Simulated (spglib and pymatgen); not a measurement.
**Nb4Fe2N in Fd-3m**

```cif
data_Fe32N16Nb64
_chemical_formula_sum 'Nb64 Fe32 N16'
_space_group_name_H-M_alt 'Fd-3m :1'
_space_group_IT_number 227
_space_group_name_Hall 'F 4d 2 3 -1d'
_cell_length_a 11.72002
_cell_length_b 11.72002
_cell_length_c 11.72002
_cell_angle_alpha 90.000
_cell_angle_beta 90.000
_cell_angle_gamma 90.000
loop_
_atom_site_label
_atom_site_type_symbol
_atom_site_symmetry_multiplicity
_atom_site_Wyckoff_symbol
_atom_site_fract_x
_atom_site_fract_y
_atom_site_fract_z
_atom_site_occupancy
Nb1 Nb 16 c 0.12500 0.12500 0.12500 1
Nb2 Nb 48 f 0.00000 0.00000 0.31478 1
Fe1 Fe 32 e 0.33089 0.33089 0.33089 1
N1 N 16 d 0.62500 0.62500 0.62500 1
```

Task: Decompose the zone-centre vibrations into irreducible representations and say which are IR or Raman active.

Result: Point group m-3m, 28 atoms in the primitive cell, 84 modes. Γ = 2A1g + 2Eg + 3T1g + 5T2g + 4A2u + 4Eu + 9T1u + 5T2u. Acoustic: T1u. IR active: 8T1u. Raman active: 2A1g + 2Eg + 5T2g. Silent: 3T1g + 4A2u + 4Eu + 5T2u. (Labels as in phonopy's character tables, standard setting.)

Coordinates from mp-1194188 of the Materials Project (computed, not measured). Worked out with spglib and pymatgen to 0.01 Å.
